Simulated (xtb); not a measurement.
BHN, SMILES [B]=N (connectivity only; charge and spin as stated), charge +1, multiplicity 1. All values are semi-empirical tight-binding results from xtb (GFN2-xTB unless named), good for trends rather than for accurate numbers. Geometry: GFN2-xTB. The spin state was assumed, not searched. The isomer is the one that the SMILES or the coordinates give; other isomers of the formula were not compared.

Computed properties:
```
Property                                           Value
----------------------------------------  --------------
point group as xtb finds it                          C∞v
orbital gap                                      2.20 eV
zero-point energy                           9.1 kcal/mol
G − E(el) at 298.15 K (modified RRHO)      -3.1 kcal/mol
static polarisability (D4 model)              21.7 bohr³
solvation energy, GFN2-xTB/ALPB(water)    -74.2 kcal/mol
solvation energy, GFN2-xTB/ALPB(benzene)  -55.5 kcal/mol
```

Computed IR lines (harmonic; lines under 4 % of the strongest left out, lines within 3 cm⁻¹ merged):
ν (cm⁻¹): 491 (m), 3238 (vs) (against the strongest line: vs over 80 %, s over 45 %, m over 15 %, w over 4 %, vw less)
